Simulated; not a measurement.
Consider RhS2 (1T sheet).

The cell holds 3 atoms: 1 Rh and 2 S. Its edges and angles: a = 3.456 Å, b = 3.456 Å, c = 29.617 Å, α = 90.0°, β = 90.0°, γ = 120.0°. Vacuum lies along c.

```xyz
3
Lattice="0.0000 2.4438 2.4438 2.4438 -2.4438 0.0000 17.0995 17.0995 -17.0995" Properties=species:S:1:pos:R:3
Rh    5.4584    5.4584   -5.4584
S     7.7803    5.3366   -5.3366
S     5.5803    5.5803   -3.1365
```

The structure was relaxed with LDA. The structure was generated from a model, not taken from a measurement. The runs that relaxed it are not among those shown. The program's search for lower electronic states was switched off, so nothing shows that the state found is the lowest. PAW set soft_2, made with PBE.

A constrained-RPA run (non-magnetic LDA; Rh d + anion p, bands v9 to c2, 6×6×1 mesh, medium accuracy) builds 11 functions on bands 9.6 eV wide, with 17.0 electrons in the window. The bare on-site interaction is 16.4 eV and the bare J 0.61 eV.

Estimate U, U′ and J.

On the Rh d shell, U = 7.33 eV (45 % of the bare value), U′ = 6.37 eV, J = 0.47 eV.

The parent state is non-magnetic and the interaction static (zero frequency); U depends on the window and the orbitals, so it belongs to this model alone. A window that holds the anion p bands defines a model with explicit ligands; its U belongs to that model and is not the U of DFT+U.

Measured cost: 4.1 min on 8 threads of Arm Neoverse V2, shared host (SCF and constrained RPA, LDA, RhS2, 3 atoms, k-mesh 12×12×1, cutoff 420 eV, screening k-mesh 6×6×1).

[Paths, hosts, dates, memory and timing lines, banners, echoed tables and standing remarks are left out of the program output.]

[Logs are printed without paths, hosts, clocks, repeated set-up lines and the standing remarks that a program may print on its own settings, such as how far it seeks lower states.]

[Runs of the session that timed out or met a known fault of the program may be left out.]

[Hosts, paths, dates, database ids (printed as entryN), source tags and the programs' standing remarks are cut or masked in the printed files.]
